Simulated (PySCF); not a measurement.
The bridging unit E of a thiophene-heterole dimer is swapped. Isolated molecules, 0 K electronic values unless said otherwise. One relaxed conformer stands for each flexible species; it need not be the lowest. Strings in code marks are SMILES.

The S1 excitation (TDA) from two functionals at the same geometries (PBE0-D3(BJ)/def2-SVP), both in PySCF: PBE-D3(BJ)/def2-TZVP and ωB97X-D3(BJ)/def2-TZVP. Excitations are Tamm–Dancoff values on a coarser integration grid. The basis has no diffuse functions, so Rydberg states are missing or too high.

```
species                                                             PBE-D3(BJ)/def2-TZVP (eV)
------------------------------------------------------------------  -------------------------
E = [Se] (`c1csc(-c2ccc[se]2)c1` (S–C–C–Se torsion 180°))                                3.88
E = [NH] (`c1c[nH]c(-c2cccs2)c1` (N–C–C–S torsion 0°))                                   4.06
E = [GeH2] (`c1ccsc1[C]1=CC=[CH][GeH2]1` (Ge–C–C–S torsion 180°))                        3.47
E = [SnH2] (`C1=[CH][SnH2][C](c2cccs2)=C1` (Sn–C–C–S torsion 0°))                        3.50
E = [BH] (`C1=CC=C(c2sccc2)B1` (C–C–C–S torsion 0°))                                     1.77
E = [AlH] (`C1=[CH][AlH][C](c2cccs2)=C1` (Al–C–C–S torsion 180°))                        2.43
E = S(=O)(=O) (`O=S1(=O)C=CC=C1c1cccs1` (S–C–C–S torsion 180°))                          3.28
E = C(C)(C) (`CC1(C(=CC=C1)c1sccc1)C` (C–C–C–S torsion 179°))                            3.86
E = [Si](F)(F) (`F[Si]1(F)C=CC=C1c1cccs1` (Si–C–C–S torsion 180°))                       3.17
E = B(C) (`CB1C=CC=C1c1cccs1` (C–C–C–S torsion 5°))                                      1.95
```

Question: What does ωB97X-D3(BJ)/def2-TZVP give for each?

Answer: 
- E = [Se] (`c1csc(-c2ccc[se]2)c1` (S–C–C–Se torsion 180°)): 4.31
- E = [NH] (`c1c[nH]c(-c2cccs2)c1` (N–C–C–S torsion 0°)): 4.60
- E = [GeH2] (`c1ccsc1[C]1=CC=[CH][GeH2]1` (Ge–C–C–S torsion 180°)): 3.93
- E = [SnH2] (`C1=[CH][SnH2][C](c2cccs2)=C1` (Sn–C–C–S torsion 0°)): 3.93
- E = [BH] (`C1=CC=C(c2sccc2)B1` (C–C–C–S torsion 0°)): 2.23
- E = [AlH] (`C1=[CH][AlH][C](c2cccs2)=C1` (Al–C–C–S torsion 180°)): 3.09
- E = S(=O)(=O) (`O=S1(=O)C=CC=C1c1cccs1` (S–C–C–S torsion 180°)): 3.78
- E = C(C)(C) (`CC1(C(=CC=C1)c1sccc1)C` (C–C–C–S torsion 179°)): 4.19
- E = [Si](F)(F) (`F[Si]1(F)C=CC=C1c1cccs1` (Si–C–C–S torsion 180°)): 3.68
- E = B(C) (`CB1C=CC=C1c1cccs1` (C–C–C–S torsion 5°)): 2.49
Over these rows, drawn at random from the members with no instability flagged (it was tested for open shells, ions and some series alone), PBE minus ωB97X-D3(BJ): mean -0.49 eV, from -0.66 eV to -0.34 eV.
